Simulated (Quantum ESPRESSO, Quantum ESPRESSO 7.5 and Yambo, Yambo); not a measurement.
# Quasiparticle gap of PbSO (1T monolayer (Janus)) in Yambo

Aim: the G0W0 gap of PbSO (1T monolayer (Janus)) on PBE, step by step.

Calculated with Quantum ESPRESSO 7.5 and Yambo 5.3.0; PBE and many-body steps on it, plane waves.

Most raw output is cut from this account.

## 1. The structure

The cell holds 3 atoms: 1 Pb, 1 O and 1 S. Cell: a = 3.646 Å, b = 3.646 Å, c = 15.000 Å, α = 90.0°, β = 90.0°, γ = 120.0°. Vacuum lies along c.

Structure file:

```cif
data_structure
_symmetry_space_group_name_H-M 'P 1'
_symmetry_Int_Tables_number 1
_cell_length_a 3.6465
_cell_length_b 3.6465
_cell_length_c 15.0000
_cell_angle_alpha 90.000
_cell_angle_beta 90.000
_cell_angle_gamma 120.000
_cell_volume 172.73
loop_
_atom_site_label
_atom_site_type_symbol
_atom_site_fract_x
_atom_site_fract_y
_atom_site_fract_z
_atom_site_occupancy
Pb1 Pb 0.00000 0.00000 0.51384 1
O2 O 0.33333 0.66667 0.57903 1
S3 S 0.66667 0.33333 0.40712 1
```

The structure was relaxed with PBE. The runs that relaxed it are not among those shown. Spin-orbit coupling is left out unless a step names it.

## 2. Ground state

This step: Quantum ESPRESSO 7.5; DFT, PBE, plane waves, norm-conserving pseudopotentials.

The ground-state density comes first.

Input file pw.in:

```
&control
  calculation = 'scf'
  prefix = 'x'
  outdir = 'o'
  pseudo_dir = 'pseudo'
/
&system
  ibrav = 0
  nat = 3
  ntyp = 3
  ecutwfc = 72.0
  nbnd = 18
  force_symmorphic = .true.
/
&electrons
  conv_thr = 1e-10
  electron_maxstep = 80
  mixing_beta = 0.5
/
ATOMIC_SPECIES
  Pb 207.2 Pb.upf
  O 15.999 O.upf
  S 32.06 S.upf
CELL_PARAMETERS angstrom
  3.6464705830 0.0000000003 0.0000000000
  -1.8232352917 3.1579361589 0.0000000000
  0.0000000000 0.0000000000 15.0000000000
ATOMIC_POSITIONS crystal
  Pb 0.0000000000 0.0000000000 0.5138416740
  O 0.3333333333 0.6666666667 0.5790338042
  S 0.6666666667 0.3333333333 0.4071245217
K_POINTS automatic
  9 9 1 0 0 0
```

The run is started by

```console
> OMP_NUM_THREADS=1 mpirun -n 4 pw.x -nk 4 -in pw.in > pw.out
```

Run time: 15 s. Hardware: 4 MPI ranks of Arm Neoverse V1, shared host; peak memory 0.49 GiB.

Numbers from this step:

```yaml
total_energy: -2663.9447 eV
gap: 0.2126 eV
k_of_the_valence_top: 0, 0, 0
k_of_the_conduction_bottom: 0, 0, 0
least_direct_gap: 0.2126 eV
```

The gap is direct, at Γ.

## 3. Bands along the symmetry lines

The cheap functional maps the bands first; the places of the edges decide which points the dearer methods must see.

Input file pw.in:

```
&control
  calculation = 'bands'
  prefix = 'x'
  outdir = 'o'
  pseudo_dir = 'pseudo'
/
&system
  ibrav = 0
  nat = 3
  ntyp = 3
  ecutwfc = 72.0
  nbnd = 19
  force_symmorphic = .true.
/
&electrons
  conv_thr = 1e-9
  electron_maxstep = 80
  diago_full_acc = .true.
  diago_thr_init = 5e-6
/
ATOMIC_SPECIES
  Pb 207.2 Pb.upf
  O 15.999 O.upf
  S 32.06 S.upf
CELL_PARAMETERS angstrom
  3.6464705830 0.0000000003 0.0000000000
  -1.8232352917 3.1579361589 0.0000000000
  0.0000000000 0.0000000000 15.0000000000
ATOMIC_POSITIONS crystal
  Pb 0.0000000000 0.0000000000 0.5138416740
  O 0.3333333333 0.6666666667 0.5790338042
  S 0.6666666667 0.3333333333 0.4071245217
K_POINTS crystal
  25
  0.00000000 0.00000000 0.00000000 1
  0.06250000 0.00000000 0.00000000 1
  0.12500000 0.00000000 0.00000000 1
  0.18750000 0.00000000 0.00000000 1
  0.25000000 0.00000000 0.00000000 1
  0.31250000 0.00000000 0.00000000 1
  0.37500000 0.00000000 0.00000000 1
  0.43750000 0.00000000 0.00000000 1
  0.50000000 0.00000000 0.00000000 1
  0.47916667 0.04166667 0.00000000 1
  0.45833333 0.08333333 0.00000000 1
  0.43750000 0.12500000 0.00000000 1
  0.41666666 0.16666666 0.00000000 1
  0.39583333 0.20833333 0.00000000 1
  0.37500000 0.25000000 0.00000000 1
  0.35416666 0.29166666 0.00000000 1
  0.33333333 0.33333333 0.00000000 1
  0.29166666 0.29166666 0.00000000 1
  0.25000000 0.25000000 0.00000000 1
  0.20833333 0.20833333 0.00000000 1
  0.16666666 0.16666666 0.00000000 1
  0.12500000 0.12500000 0.00000000 1
  0.08333333 0.08333333 0.00000000 1
  0.04166667 0.04166667 0.00000000 1
  0.00000000 0.00000000 0.00000000 1
```

Elapsed: 10 s, on 4 MPI ranks; peak memory 0.39 GiB; 41 s of CPU time.

Numbers from this step:

```
gap                        : 0.2126 eV
k of the valence top       : 0, 0, 0
k of the conduction bottom : 0, 0, 0
least direct gap           : 0.2126 eV
```

The gap is 0.213 eV, as in the run before at this level.

The electronic bands at the labelled points (eV, zero at the top of the highest filled band):

| point | band 10 | band 11 | band 12 | band 13 | band 14 | band 15 | band 16 | band 17 |
| --- | --- | --- | --- | --- | --- | --- | --- | --- |
| Γ | -1.96 | -1.13 | 0.00 | 0.00 | 0.21 | 4.12 | 6.05 | 6.39 |
| halfway | -2.47 | -1.67 | -0.93 | -0.27 | 1.23 | 4.41 | 6.46 | 7.17 |
| M | -2.97 | -1.93 | -0.77 | -0.44 | 0.88 | 4.83 | 6.46 | 7.74 |
| halfway | -3.33 | -2.18 | -0.89 | -0.70 | 1.33 | 5.65 | 6.51 | 7.08 |
| K | -3.21 | -2.95 | -0.98 | -0.67 | 1.64 | 5.91 | 6.79 | 6.89 |
| halfway | -2.88 | -1.53 | -1.01 | -0.61 | 1.39 | 4.87 | 6.39 | 7.28 |
| Γ | -1.96 | -1.13 | 0.00 | 0.00 | 0.21 | 4.12 | 6.05 | 6.39 |

## 4. Empty states on the mesh, 6×6×1 mesh, 48 bands

The sums over transitions need many empty states on a uniform mesh; this step solves for them.

Input file pw.in:

```
&control
  calculation = 'nscf'
  prefix = 'x'
  outdir = 'o'
  pseudo_dir = 'pseudo'
/
&system
  ibrav = 0
  nat = 3
  ntyp = 3
  ecutwfc = 72.0
  nbnd = 48
  force_symmorphic = .true.
/
&electrons
  conv_thr = 1e-9
  electron_maxstep = 80
  diago_full_acc = .true.
  diago_thr_init = 5e-6
/
ATOMIC_SPECIES
  Pb 207.2 Pb.upf
  O 15.999 O.upf
  S 32.06 S.upf
CELL_PARAMETERS angstrom
  3.6464705830 0.0000000003 0.0000000000
  -1.8232352917 3.1579361589 0.0000000000
  0.0000000000 0.0000000000 15.0000000000
ATOMIC_POSITIONS crystal
  Pb 0.0000000000 0.0000000000 0.5138416740
  O 0.3333333333 0.6666666667 0.5790338042
  S 0.6666666667 0.3333333333 0.4071245217
K_POINTS automatic
  6 6 1 0 0 0
```

Run time: 11 s. Hardware: 4 MPI ranks; peak memory 0.53 GiB; 46 s of CPU time.

Numbers from this step:

| Quantity | Value |
| --- | --- |
| gap | 0.2126 eV |
| k of the valence top | 0, 0, 0 |
| k of the conduction bottom | 0, 0, 0 |
| least direct gap | 0.2126 eV |
| k points computed | 7 |
| lowest point of the top converged band, above the valence top | 21.27 eV |

On this mesh the gap is 0.213 eV.

## 5. Conversion and set-up

This step: Yambo 5.3.0; conversion and set-up on PBE, plane waves, norm-conserving pseudopotentials.

The states are converted to the many-body program's format and the q mesh is built.

The run is started by

```console
> (cd o/x.save; p2y > p2y.log; mv SAVE ../..); yambo > setup.log
```

## 6. Screening and self-energy, 6×6×1 mesh, 48 bands, screening to 74.8 eV

G0W0 replaces the xc potential by the self-energy, built once from these orbitals. Only a window of levels is corrected, while the sums run over the empty bands that the input names.

This step: G0W0 on PBE, plane waves, norm-conserving pseudopotentials.

Input file gw1.in:

```
HF_and_locXC
gw0
dyson
ppa
em1d
rim_cut
rim_w
RandQpts= 3000000
RandGvec= 100 RL
CUTGeo= "slab z"
RandGvecW= 9 RL
EXXRLvcs= 72 Ry
VXCRLvcs= 288 Ry
Chimod= "HARTREE"
% BndsRnXp
 1 | 48 |
%
NGsBlkXp= 5.5 Ry
% LongDrXp
 1 | 1 | 0 |
%
% GbndRnge
 1 | 48 |
%
DysSolver= "n"
ExtendOut
PPAPntXp= 27.21138 eV
% QPkrange
 1 | 7 | 7 | 18 |
%
```

The run is started by

```console
> OMP_NUM_THREADS=1 mpirun -n 4 yambo -F gw1.in -J gw1 -C gw1 > gw1.log
```

This step gave:

```yaml
g0w0_gap_on_the_mesh: 0.6527 eV
starting_gap_on_the_mesh: 0.2126 eV
k_of_the_valence_top: 0, 0, 0
k_of_the_conduction_bottom: 0, 0, 0
least_direct_g0w0_gap_on_the_computed_points: 0.6527 eV
z_at_the_valence_top: 0.6265
z_at_the_conduction_bottom: 0.6314
```

The gap on the mesh goes from 0.21 eV to 0.65 eV, a correction of +0.44 eV.

Limits: finite bands, cutoff and mesh; model gap, bands may invert with spin-orbit coupling; exchange with frozen shells missing; no spin-orbit coupling. v1 is the top filled band, c1 the lowest empty one. The levels before and after the correction (eV, zero at the valence-band top of each column):

|  | conduction bottom | valence top |
| --- | --- | --- |
| Kohn-Sham | 0.21 | 0.00 |
| G0W0 | 0.65 | 0.00 |

|  | level | energy (eV) |
| --- | --- | --- |
| Kohn-Sham | Γ v4 | -1.964 |
| Kohn-Sham | Γ v3 | -1.129 |
| Kohn-Sham | Γ v2-v1 | 0.000 |
| Kohn-Sham | Γ c1 | 0.213 |
| Kohn-Sham | Γ c2 | 4.121 |
| Kohn-Sham | Γ c3 | 6.049 |
| Kohn-Sham | Γ c4 | 6.388 |
| G0W0 | Γ v4 | -1.715 |
| G0W0 | Γ v3 | -1.142 |
| G0W0 | Γ v2-v1 | 0.000 |
| G0W0 | Γ c1 | 0.653 |
| G0W0 | Γ c2 | 4.547 |
| G0W0 | Γ c3 | 5.668 |
| G0W0 | Γ c4 | 6.242 |

## 7. Where the time went

Times are wall times on the hardware named with each run, good to a factor of about two.

| step | time | memory (GiB) |
| --- | --- | --- |
| ground state | 15 s | 0.49 |
| bands along the symmetry lines | 10 s | 0.39 |
| empty states on the mesh | 11 s | 0.53 |

## 8. What came out

```json
{"PBE gap": "0.21 eV, direct", "G0W0 gap on the mesh": "0.65 eV", "GW settings": "6×6×1 mesh, 48 bands, screening to 74.8 eV, Godby-Needs plasmon pole", "known limits": "not at the basis limit; model gap, bands may invert with spin-orbit coupling; exchange with frozen shells missing; no spin-orbit coupling"}
```

What this shows: G0W0 moves the gap on the mesh from 0.21 eV to 0.65 eV (+0.44 eV), with Z of 0.63 and 0.63 at the edges. The dearest step here is «screening and self-energy». Bands and cutoff are finite, so the gap is not at the basis limit. The miss can reach some tenths of an eV and take either sign; the mesh is an error of its own. Where an edge is built on 6p states of lead, bismuth or thallium, scalar-relativistic gaps usually stand too wide, by a few tenths to over one eV. With atoms this heavy and so narrow a gap, spin-orbit coupling can invert the bands. These scalar-relativistic gaps are then model values, not to be set against experiment, and a spin-orbit change taken from DFT can't simply be added. The norm-conserving file of at least one element keeps a d shell over frozen s and p shells of the same row. Exchange with those shells is missing from the self-energy, an error of 0.3 to 0.9 eV in cases checked, whose sign depends on which edge lies on those atoms.

[Paths, hosts, dates, memory and timing lines, banners, echoed tables and standing remarks are left out of the program output.]

[Logs are printed without paths, hosts, clocks, repeated set-up lines and the standing remarks that a program may print on its own settings, such as how far it seeks lower states.]

[Runs of the session that timed out or met a known fault of the program may be left out.]

[Hosts, paths, dates, database ids (printed as entryN), source tags and the programs' standing remarks are cut or masked in the printed files.]
